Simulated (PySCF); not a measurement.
Gas-phase reaction: 2 GeF₃ + 2 GeH₄ ⇌ GeH₂ + 3 GeH₂F₂

Method: PySCF energies plus ideal-gas RRHO corrections (1 bar). † marks an energy on the PBE0/def2-TZVP geometry and frequencies. CCSD(T) freezes the core. Open shells (unrestricted): GeF₃ (multiplicity 2); the rest are closed-shell singlets. Ge: all electrons, no relativistic terms. GeF₃, GeH₂, GeH₂F₂: computed as isolated molecules; such fragments, hydroxides, amides, oligomers or adducts are transient or little studied in the gas. CCSD(T) isn't extrapolated to the basis-set limit.

PBE/def2-TZVP† gives ΔH°(298 K) = -69 kJ.

Problem. What do r2SCAN/def2-TZVP†, ωB97M-V/def2-TZVP†, CCSD(T)/def2-TZVPP† give?

Solution. r2SCAN/def2-TZVP†: -61 kJ; ωB97M-V/def2-TZVP†: -102 kJ; CCSD(T)/def2-TZVPP†: -109 kJ. For scale, ΔH°(298 K) is -69 kJ at this level, -102 kJ at ωB97M-V/def2-TZVP†, and runs from -158 to -61 kJ over the 20 levels computed.
